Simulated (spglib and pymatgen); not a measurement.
Rb2InBiCl6 structure problem

An unreduced description of a crystal follows.

```yaml
crystal:
  lattice:
    - [-6.78630, 4.33809, -0.46944]
    - [1.07323, -4.39278, 13.22238]
    - [-1.61208, -0.39083, 19.69284]
  atoms:
    - { symbol: Bi, position: [0.83970, 0.19871, 0.19387] }
    - { symbol: Cl, position: [0.31782, 0.15495, 0.47669] }
    - { symbol: Cl, position: [0.83970, 0.67683, 0.95481] }
    - { symbol: Cl, position: [0.83970, 0.72059, 0.43293] }
    - { symbol: Cl, position: [0.36158, 0.24247, 0.91105] }
    - { symbol: Cl, position: [0.31782, 0.67683, 0.95481] }
    - { symbol: Cl, position: [0.36158, 0.72059, 0.43293] }
    - { symbol: In, position: [0.83970, 0.19871, 0.69387] }
    - { symbol: Rb, position: [0.83970, 0.19871, 0.94387] }
    - { symbol: Rb, position: [0.83970, 0.19871, 0.44387] }
```

Question: Reduce this cell to its standard setting and name the space group.

Answer: Cubic, point group m-3m, Pearson symbol cF40; the primitive cell holds 10 atoms. Sites, in one of the equivalent choices of origin:

Space group Fm-3m (No. 225); a = 11.410 Å, b = 11.410 Å, c = 11.410 Å, α = 90.00°, β = 90.00°, γ = 90.00°

| atom | site | symmetry | x | y | z |
|---|---|---|---|---|---|
| Rb | 8c | -43m | 0.2500 | 0.2500 | 0.2500 |
| In | 4b | m-3m | 0.5000 | 0.5000 | 0.5000 |
| Bi | 4a | m-3m | 0.0000 | 0.0000 | 0.0000 |
| Cl | 24e | 4m.m | 0.0000 | 0.0000 | 0.2391 |

Structure: Materials Project mp-1114071, relaxed with DFT. By spglib and pymatgen, symprec 0.01 Å.
